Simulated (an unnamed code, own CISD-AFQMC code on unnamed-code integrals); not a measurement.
CH3N, SMILES `[CH]N` (excited triplet) (charge 0, multiplicity 3). This triplet is an excited state, 1.52 eV above the relaxed singlet at the level frozen-core CCSD(T)/cc-pVTZ // PBE0-D3(BJ)/def2-TZVP (unnamed code).

Z-matrix (Å, degrees):
```
N
H 1 1.0123
H 1 1.0123 2 111.05
C 1 1.3628 2 116.41 3 136.33
H 4 1.0901 1 125.38 2 113.01
```
Charge 0, spin multiplicity 3.

Frozen-core correlation energies in cc-pVDZ at a geometry from PBE0-D3(BJ)/def2-TZVP, on an HF energy of -93.96547 Ha (<S^2> = 2.01). Wave-function levels are from the unnamed code, the walk from an own CISD-AFQMC code on the unnamed code integrals (time step 0.005/Ha, trial state from CCSD amplitudes, largest double 0.03).

```csv
level,correlation energy (mHa)
MP2,-262.4
CCSD,-289.6
CCSD(T),-296.7
CCSDT(Q),-297.9
```

**Question.** What correlation energy does phaseless AFQMC give, and where does it lie among these levels?

**Answer.** -297.9 ± 0.3 mHa (one standard error). AFQMC minus each level: MP2 -35.5 mHa, CCSD -8.3 mHa, CCSD(T) -1.2 mHa, CCSDT(Q) -0.0 mHa.
